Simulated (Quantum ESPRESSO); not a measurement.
Convergence study of the plane-wave cutoff for BN (P3m1, 4 atoms in the cell)

```
BN
1.0
    2.53725     0.00000     0.00000
   -1.26862     2.19732     0.00000
    0.00000     0.00000     4.19890
B N
2 2
Cartesian
  1.26863   0.73244   2.14945
  0.00000   1.46488   0.00000
  1.26863   0.73244   3.67404
  0.00000   1.46488   1.57459
```

Level of theory: PBE, PseudoDojo standard norm-conserving (PBE) pseudopotentials (plane waves; Quantum ESPRESSO).

Base settings: ecutwfc = 85 Ry; occupations = smearing; smearing = fermi-dirac; degauss = 0.0036749 Ry; potentials = {B: B.upf, N: N.upf}; K_POINTS = automatic 7 7 3 0 0 0; conv_thr = 1e-09 Ry.

The second cell is the first with its lattice scaled by 0.98.

The mesh stays at the base's, so the ladder's end is converged at best in this setting alone.

Only quantities that move along the ladder and can be compared are tabulated.

The count of work is k-points × plane waves × bands × iterations; it is no time. 

The starting cell has typed, rounded lattice constants, without a prior relaxation at this level. Its lattice was rescaled by up to half a per cent. One atom was moved a little off its site on purpose. In the base run, with a pressure of about 7 GPa the cell is away from its equilibrium volume at this level. In the base run, forces exceed 1 eV/Å. A gap is left out here, as mesh or smearing make it unsure.

| ecutwfc | free energy less the last step's (meV/atom) | energy of the compressed cell less the first (meV/atom) | pressure (GPa) | largest difference of a force vector from the last step's (eV/Å) | count of work / last |
|---|---|---|---|---|---|
| 30 Ry | 2304.35 | 67.97 | -108.77 | 0.230 | 0.057 |
| 34 Ry | 1454.77 | 84.09 | -84.89 | 0.051 | 0.071 |
| 38 Ry | 886.65 | 59.73 | -62.05 | 0.049 | 0.081 |
| 42 Ry | 536.46 | 51.33 | -43.22 | 0.087 | 0.095 |
| 47 Ry | 276.52 | 46.40 | -25.01 | 0.046 | 0.11 |
| 51 Ry | 156.73 | 42.62 | -14.29 | 0.009 | 0.13 |
| 59 Ry | 45.24 | 42.47 | -1.18 | 0.014 | 0.16 |
| 68 Ry | 7.22 | 43.87 | 5.45 | 0.001 | 0.20 |
| 76 Ry | 1.16 | 43.50 | 7.11 | 0.000 | 0.23 |
| 85 Ry | 0.62 | 43.47 | 7.39 | 0.000 | 0.27 |
| 94 Ry | 0.57 | 43.47 | 7.37 | 0.000 | 0.31 |
| 102 Ry | 0.45 | 43.47 | 7.37 | 0.000 | 0.36 |
| 115 Ry | 0.35 | 43.47 | 7.39 | 0.000 | 0.43 |
| 128 Ry | 0.32 | 43.47 | 7.38 | 0.000 | 0.50 |
| 149 Ry | 0.19 | 43.47 | 7.38 | 0.000 | 0.63 |
| 170 Ry | 0.11 | 43.46 | 7.39 | 0.000 | 0.76 |
| 204 Ry | 0.00 | 43.46 | 7.37 | 0.000 | 1.0 |

Coarsest ecutwfc that holds the free energy within 2 meV/atom of the last step, with all finer ones: 76 Ry, at 0.23 of the last step's count of work; the step before is off by 7.2 meV/atom.

Coarsest ecutwfc that holds the energy of the compressed cell less the first within 0.2 meV/atom of the last step, with all finer ones: 76 Ry, at 0.23 of the last step's count of work; the step before is off by 0.42 meV/atom.

Coarsest ecutwfc that holds the forces within 0.005 eV/Å of the last step, with all finer ones: 68 Ry, at 0.20 of the last step's count of work; the step before is off by 0.014 eV/Å.

The energy difference between the two cells stays within 1 meV/atom of the last step's from 51 Ry on, the total only from 85 Ry on: much of the error is common to both cells and cancels.

At the lowest cutoff the pressure lies 116 GPa under the last step's, the usual sign of Pulay stress in an incomplete plane-wave basis.
